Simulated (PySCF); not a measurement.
Gas-phase reaction: 2 CCl4 → C2Cl4 + 4 Cl

Energies from PySCF, thermal terms from the rigid-rotor harmonic-oscillator model, ideal gas at 1 bar. 'Table' is the NASA 1993 thermochemical table (part measured, part estimated). † marks an energy on the PBE0/def2-TZVP geometry and frequencies. MP2 and CCSD(T) freeze the core. Open shells (unrestricted): Cl (multiplicity 2, electronic degeneracy 6); the rest are closed-shell singlets. Spin-orbit splitting is ignored; it lowers the true energy and changes the entropy of Cl. MP2 isn't extrapolated to the basis-set limit; its ΔH°(298 K) is 583.5 kJ in def2-SVP and 681.5 kJ in def2-TZVPP. CCSD(T) isn't extrapolated to the basis-set limit; its ΔH°(298 K) is 535.6 kJ in def2-SVP and 611.8 kJ in def2-TZVPP. The harmonic model lacks anharmonicity and excited electronic states, which grow with temperature; levels with a mode under 35 cm⁻¹ are left out. Soft modes under 120 cm⁻¹ make the harmonic entropy rough for C2Cl4. The table's entry may be an old estimate for C2Cl4 (not checked at source).

ΔH° and ΔS° at 298 K: table 665 kJ, 382 J/K; CCSD(T)/def2-TZVPP† 612 kJ, 394 J/K; M06-2X/def2-TZVP† 658 kJ, 394 J/K; MP2/def2-SVP† 584 kJ, 394 J/K; PBE0/def2-SVP† 641 kJ, 394 J/K.

Question: With the heat capacities included, give log10 K at 600, 1600, 1800, 2000, 2500 K for each.

Answer: 
| T (K) | table | CCSD(T)/def2-TZVPP† | M06-2X/def2-TZVP† | MP2/def2-SVP† | PBE0/def2-SVP† |
|---|---|---|---|---|---|
| 600 | -37.8 | -32.6 | -36.6 | -30.1 | -35.2 |
| 1600 | -1.3 | 0.7 | -0.8 | 1.6 | -0.2 |
| 1800 | 1.1 | 2.9 | 1.6 | 3.8 | 2.1 |
| 2000 | 3.1 | 4.7 | 3.5 | 5.5 | 4.0 |
| 2500 | 6.6 | 7.9 | 7.0 | 8.5 | 7.3 |
Ten kJ in ΔG° is worth 0.87 decades in K at 600 K and 0.21 at 2500 K. Holding ΔH° and ΔS° at their 298 K values would give 6.0 (table), 7.8 (CCSD(T)/def2-TZVPP†), 6.8 (M06-2X/def2-TZVP†) at 2500 K.
